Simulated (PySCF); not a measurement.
Gas-phase reaction: GeHF3 + 4 H ⇌ GeH3F + 2 HF

Computed with PySCF and rigid-rotor harmonic-oscillator thermochemistry at 1 bar. † marks an energy on the PBE0/def2-TZVP geometry and frequencies; other levels use their own. MP2 freezes the core. 6-31G* has spherical d functions here. Open shells (unrestricted): H (multiplicity 2); the rest are closed-shell singlets. Ge: all electrons, no relativistic terms. GeHF3: computed as isolated molecules; such fragments, hydroxides, amides, oligomers or adducts are transient or little studied in the gas. MP2 isn't extrapolated to the basis-set limit.

LDA/def2-TZVP† gives ΔH°(298 K) = -781 kJ.

Task: What do PBE0/def2-TZVP, HF/6-31G*, MP2/def2-SVP† give?

Result: PBE0/def2-TZVP: -710 kJ; HF/6-31G*: -476 kJ; MP2/def2-SVP†: -639 kJ. For scale, ΔH°(298 K) is -781 kJ at this level, -727 kJ at ωB97M-V/def2-TZVP†, and runs from -828 to -476 kJ over the 20 levels computed.
